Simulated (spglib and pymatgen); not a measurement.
```
CELL_PARAMETERS angstrom
      9.20071     0.00000     0.00000
      0.00000     6.86589     0.00000
      0.00000     0.00000    11.73438
ATOMIC_POSITIONS crystal
  Ba 0.84472 0.25000 0.90587
  Ba 0.15528 0.75000 0.09413
  Ba 0.65528 0.75000 0.40587
  Ba 0.34472 0.25000 0.59413
  Ba 0.01436 0.25000 0.30884
  Ba 0.98564 0.75000 0.69116
  Ba 0.48564 0.75000 0.80884
  Ba 0.51436 0.25000 0.19116
  Ge 0.80766 0.56491 0.14789
  Ge 0.19234 0.43509 0.85211
  Ge 0.69234 0.43509 0.64789
  Ge 0.30766 0.56491 0.35211
  Ge 0.30766 0.93509 0.35211
  Ge 0.69234 0.06491 0.64789
  Ge 0.19234 0.06491 0.85211
  Ge 0.80766 0.93509 0.14789
  Ge 0.07899 0.75000 0.40851
  Ge 0.92101 0.25000 0.59149
  Ge 0.42101 0.25000 0.90851
  Ge 0.57899 0.75000 0.09149
  Ge 0.30412 0.75000 0.53905
  Ge 0.69588 0.25000 0.46095
  Ge 0.19588 0.25000 0.03905
  Ge 0.80412 0.75000 0.96095
```

Task: Compute the reciprocal basis b1, b2, b3 (a_i·b_j = 2π δ_ij).

Result: rows in 1/Å:
```
0.6829  0.0000  0.0000
0.0000  0.9151  0.0000
0.0000  0.0000  0.5355
```

Zone volume 0.3346 Å⁻³.

Task: How many irreducible k-points remain of a Γ-centred 6×8×4 mesh, with time reversal?

Result: 60 of 192.

The structure is the DFT-relaxed one (GGA, GGA+U or r2SCAN) of Materials Project entry mp-2139. Worked out with spglib and pymatgen to 0.01 Å.
